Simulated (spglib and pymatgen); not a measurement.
**ZrCoF₆: one structure**

```
CELL_PARAMETERS angstrom
      0.00000     4.08375     4.08375
      4.08375     0.00000     4.08375
      4.08375     4.08375     0.00000
ATOMIC_POSITIONS crystal
  Zr 0.50000 0.50000 0.50000
  Co 0.00000 0.00000 0.00000
  F  0.25006 0.25006 0.74994
  F  0.74994 0.74994 0.25006
  F  0.74994 0.25006 0.25006
  F  0.25006 0.74994 0.74994
  F  0.25006 0.74994 0.25006
  F  0.74994 0.25006 0.74994
```

**Question.** Give the reciprocal lattice vectors (with 2π) and the volume of the Brillouin zone.

**Answer.** rows in 1/Å:
```
-0.7693   0.7693   0.7693
 0.7693  -0.7693   0.7693
 0.7693   0.7693  -0.7693
```

Zone volume 1.821 Å⁻³.

**Question.** Reduce the Γ-centred 10×10×10 Monkhorst–Pack mesh by symmetry and time reversal: how many points are left?

**Answer.** 47 of 1000.

Coordinates from mp-554222 of the Materials Project (computed, not measured). Worked out with spglib and pymatgen to 0.01 Å.
